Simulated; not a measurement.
One thermal frame of KZnF3 (cubic perovskite), cell K8Zn8F24, started from the crystal [in the run: it stayed crystalline; mean temperature 298 K (target 300 K); density 3.74 g/cm³, volume +8 % from the start crystal's], 300 K, computed (plane waves, PAW) at several levels on the same positions and k-sampling (Γ only); no spin polarisation or spin-orbit coupling.

Warnings of the HSE06 run: stress exchange threshold loose, stress scf threshold loose. Warnings of the PBE0 run: stress exchange threshold loose, stress scf threshold loose. 

The frame comes from MD with PBE. The base level is PBE (cutoff 420 eV), whose static pressure on this k-sampling is -0.6 GPa. On the run's last frame a denser k-mesh moved the forces by 0.004 eV/Å rms, the static pressure by 0.00 GPa and the free energy by 0 meV/atom, which is about how far such values are converged. That check is the base level's; hybrids converge more slowly with the size of the cell. Differences between levels on one k-sampling err less than the absolute values. Cutoffs of the other levels: 500 eV for r2SCAN, the files' default (420 eV for most) otherwise. Volume per atom 14.34 Å³.

```json
[
 {"level": "PBE", "static pressure less the base's (GPa)": "0", "rms force change from the base (eV/Å)": "0", "gap at the supercell's Γ (eV)": "3.59", "cost": "(base)"},
 {"level": "r2SCAN", "static pressure less the base's (GPa)": "___", "rms force change from the base (eV/Å)": "___", "gap at the supercell's Γ (eV)": "___", "cost": "roughly 40 core-seconds"},
 {"level": "HSE06", "static pressure less the base's (GPa)": "___", "rms force change from the base (eV/Å)": "0.03", "gap at the supercell's Γ (eV)": "___", "cost": "around 110 core-seconds (rough)"},
 {"level": "PBEsol", "static pressure less the base's (GPa)": "___", "rms force change from the base (eV/Å)": "___", "gap at the supercell's Γ (eV)": "___", "cost": "about 8 core-seconds (a rough figure)"},
 {"level": "LDA", "static pressure less the base's (GPa)": "___", "rms force change from the base (eV/Å)": "0.07", "gap at the supercell's Γ (eV)": "3.37", "cost": "roughly 7 core-seconds"},
 {"level": "PBE0", "static pressure less the base's (GPa)": "___", "rms force change from the base (eV/Å)": "___", "gap at the supercell's Γ (eV)": "___", "cost": "roughly 2.2 core-minutes"}
]
```

### Question
Fill in the missing entries.

### Answer

- r2SCAN, static pressure less the base's (GPa): -4.2
- r2SCAN, rms force change from the base (eV/Å): 0.03
- r2SCAN, gap at the supercell's Γ (eV): 4.33
- HSE06, static pressure less the base's (GPa): -2.4
- HSE06, gap at the supercell's Γ (eV): 5.97
- PBEsol, static pressure less the base's (GPa): -3.7
- PBEsol, rms force change from the base (eV/Å): 0.03
- PBEsol, gap at the supercell's Γ (eV): 3.46
- LDA, static pressure less the base's (GPa): -8.0
- PBE0, static pressure less the base's (GPa): -2.6
- PBE0, rms force change from the base (eV/Å): 0.03
- PBE0, gap at the supercell's Γ (eV): 6.72

The program is a code for electronic structure.
